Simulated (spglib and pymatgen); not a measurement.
# ZnSnSb2: one structure

```cif
data_Sb8Sn4Zn4
_chemical_formula_sum 'Zn4 Sn4 Sb8'
_space_group_name_H-M_alt 'I-42d'
_space_group_IT_number 122
_space_group_name_Hall 'I -4 2bw'
_cell_length_a 6.31236
_cell_length_b 6.31236
_cell_length_c 12.68615
_cell_angle_alpha 90.000
_cell_angle_beta 90.000
_cell_angle_gamma 90.000
loop_
_atom_site_label
_atom_site_type_symbol
_atom_site_symmetry_multiplicity
_atom_site_Wyckoff_symbol
_atom_site_fract_x
_atom_site_fract_y
_atom_site_fract_z
_atom_site_occupancy
Zn1 Zn 4 a 0.00000 0.00000 0.00000 1
Sn1 Sn 4 b 0.00000 0.00000 0.50000 1
Sb1 Sb 8 d 0.25000 0.27582 0.37500 1
```

Which lines does a powder of this crystal give with Co Kα radiation (λ = 1.79026 Å)?

Simulated powder pattern, Co Kα, λ = 1.79026 Å (kinematic, ideal powder, no thermal factors, no anomalous dispersion; the 30 strongest lines at most, above 1 %, up to 2θ = 90°):

| 2θ (°) | d (Å) | I/Imax (%) | hkl |
|---|---|---|---|
| 28.39 | 3.650 | 100 | (112) |
| 29.52 | 3.513 | 2.7 | (103) |
| 37.91 | 2.756 | 4.3 | (211) |
| 44.82 | 2.348 | 1.1 | (213) |
| 47.17 | 2.237 | 50 | (204) |
| 47.29 | 2.232 | 24 | (220) |
| 51.09 | 2.076 | 1.8 | (301) |
| 55.87 | 1.911 | 16 | (116) |
| 56.08 | 1.904 | 29 | (312) |
| 67.20 | 1.618 | 1.9 | (323) |
| 68.73 | 1.586 | 4.2 | (008) |
| 69.11 | 1.578 | 7.4 | (400) |
| 76.15 | 1.451 | 12 | (316) |
| 76.33 | 1.449 | 5.5 | (332) |
| 76.81 | 1.441 | 1.3 | (325) |
| 76.90 | 1.440 | 1.1 | (413) |
| 87.65 | 1.293 | 8.6 | (228) |
| 87.92 | 1.290 | 16 | (424) |

Coordinates from mp-4756 of the Materials Project (computed, not measured). By spglib and pymatgen, symprec 0.01 Å.
